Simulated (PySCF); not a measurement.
Br₃Si, multiplicity 2. Atoms are numbered in the order given.

```xyz
4

Si     0.0000     0.0000     0.6482
Br     1.8395     1.0620    -0.0864
Br    -1.8395     1.0620    -0.0864
Br     0.0000    -2.1241    -0.0864
```
Charge 0, spin multiplicity 2.

The structure is a stationary point at PBE-D3(BJ)/def2-SVP.

Method: PBE-D3(BJ)/def2-SVP in PySCF.

Frequencies are harmonic and unscaled.

Modes within 1.5 cm⁻¹ of each other (mostly degenerate sets) share a row, with their intensities summed.

### Question
Estimate the vibrational spectrum. (An estimate is asked for; the answer gives what the named calculation found.)

### Answer

```json
[
 {"mode": "1–2", "ν (cm⁻¹)": "94", "IR (km/mol)": "0.4", "moving atoms (share of kinetic energy)": "Br 94 %"},
 {"mode": "3", "ν (cm⁻¹)": "148", "IR (km/mol)": "0.6", "moving atoms (share of kinetic energy)": "Br 77 %, Si 23 %"},
 {"mode": "4", "ν (cm⁻¹)": "328", "IR (km/mol)": "9.3", "moving atoms (share of kinetic energy)": "Si 67 %, Br 33 %"},
 {"mode": "5–6", "ν (cm⁻¹)": "452", "IR (km/mol)": "243.6", "moving atoms (share of kinetic energy)": "Si 81 %, Br 19 %"}
]
```
